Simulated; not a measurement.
Planning a run of the program on BAs (F-43m). The input:

```yaml
crystal:
  lattice:
    - [0.0, 2.3885, 2.3885]
    - [2.3885, 0.0, 2.3885]
    - [2.3885, 2.3885, 0.0]
  atoms:
    - { symbol: B, position: [0.0, 0.0, 0.0] }
    - { symbol: As, position: [0.25, 0.25, 0.25] }
kpoints:
  mp_grid: { grid: [10, 10, 10] }
hamiltonian:
  xc: pbe
scf:
  occupations: { method: fixed }
gw:
  n_empty_bands: 28
  ecut_chi: 100
  qp_bands: [v1, c1]
  qp_kpoints: []
  bse:
    transition_bands: [v1, c1]
    qp_source: scissors
    scissors: 0.0
    spin: singlet
    broadening: 0.2
    e_max: 5
    de: 0.2
    n_excitons: 2
```

```sh
dft run input.yaml --threads 3 --pin off --max-ram 92160MiB --backend cuda --events-out ev --progress --plain --runs-dir out --devices 1 --max-vram 13GiB  # rebuilt from the run's record
```

**Question.** How long will it take on 1 × NVIDIA H100 80GB HBM3 (shared by 6 runs) with 3 threads of AMD EPYC 7R13 (Zen 3), shared host, and how much memory?

It took 26 s; on shared hardware allow 13 s to 51 s. Peak host memory was 1.2 GiB. The sizes that set the cost: 531 plane waves a state, 47 irreducible k points, 37 bands summed, 59 plane waves in the screening, 1071 rows in the electron-hole matrix and 6 SCF cycles.

The kernel grows as the square of the matrix size, and full diagonalisation as its cube.

[Paths, hosts, dates, memory and timing lines, banners, echoed tables and standing remarks are left out of the program output.]

[Logs are printed without paths, hosts, clocks, repeated set-up lines and the standing remarks that a program may print on its own settings, such as how far it seeks lower states.]

[Runs of the session that timed out or met a known fault of the program may be left out.]

[Cells called generated may have been cut or substituted from an entry of the Crystallography Open Database or the Materials Project.]

[Hosts, paths, dates, database ids (printed as entryN), source tags and the programs' standing remarks are cut or masked in the printed files.]
